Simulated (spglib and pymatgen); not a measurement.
Space group P6₃/mmc (No. 194); a = b = 5.5737 Å, c = 4.4908 Å, α = β = 90.00°, γ = 120.00°

```csv
atom,site,symmetry,x,y,z
Ti,2d,-6m2,0.6667,0.3333,0.2500
Pt,6h,mm2,0.1672,0.3344,0.2500
```

### Question
List the spots of the zero-order Laue zone for the beam along [011].

### Answer
one of each Friedel pair, out to 0.83 1/Å (kinematic intensities, thin crystal, no double diffraction; above 0.5 % of the strongest):

```csv
hkl,g (1/Å),d (Å),I (%)
100,0.207,4.827,1.4
1 -1 1,0.304,3.288,6.0
0 1 -1,0.304,3.288,6.0
200,0.414,2.413,90
1 -2 2,0.572,1.748,5.4
3 -1 1,0.592,1.690,3.6
2 1 -1,0.592,1.690,3.6
2 -2 2,0.608,1.644,49
0 2 -2,0.608,1.644,49
300,0.622,1.609,4.8
3 -2 2,0.706,1.416,1.1
1 2 -2,0.706,1.416,1.1
4 -1 1,0.779,1.283,2.5
3 1 -1,0.779,1.283,2.5
400,0.829,1.207,26
```

Structure: Materials Project mp-972220, relaxed with DFT. (spglib and pymatgen; tolerance 0.01 Å.)
